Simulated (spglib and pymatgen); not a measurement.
```cif
data_Cl8K4O4Os2
_chemical_formula_sum 'K4 Os2 Cl8 O4'
_space_group_name_H-M_alt 'I4/mmm'
_space_group_IT_number 139
_space_group_name_Hall '-I 4 2'
_cell_length_a 7.22629
_cell_length_b 7.22629
_cell_length_c 8.78826
_cell_angle_alpha 90.000
_cell_angle_beta 90.000
_cell_angle_gamma 90.000
loop_
_atom_site_label
_atom_site_type_symbol
_atom_site_symmetry_multiplicity
_atom_site_Wyckoff_symbol
_atom_site_fract_x
_atom_site_fract_y
_atom_site_fract_z
_atom_site_occupancy
K1 K 4 d 0.00000 0.50000 0.25000 1
Os1 Os 2 a 0.00000 0.00000 0.00000 1
Cl1 Cl 8 h 0.23649 0.23649 0.00000 1
O1 O 4 e 0.00000 0.00000 0.19985 1
```

**Question.** Describe the stacking of atomic layers parallel to (100) and the surface mesh of an ideal cut.

**Answer.** Surface mesh 7.226 Å × 8.788 Å, angle 90.0°, area 63.51 Å². The stacking repeats (up to a lateral shift) every 3.613 Å. Layers (atoms within 0.1 Å grouped), per mesh:

```
layer  height (Å)     atoms  gap to next (Å)
-----  ----------  --------  ---------------
1            0.00  K2 O2 Os             1.71
2            1.71       Cl2             0.20
3            1.90       Cl2             1.71
```

Coordinates from mp-23097 of the Materials Project (computed, not measured). Analysis: spglib and pymatgen, 0.01 Å.
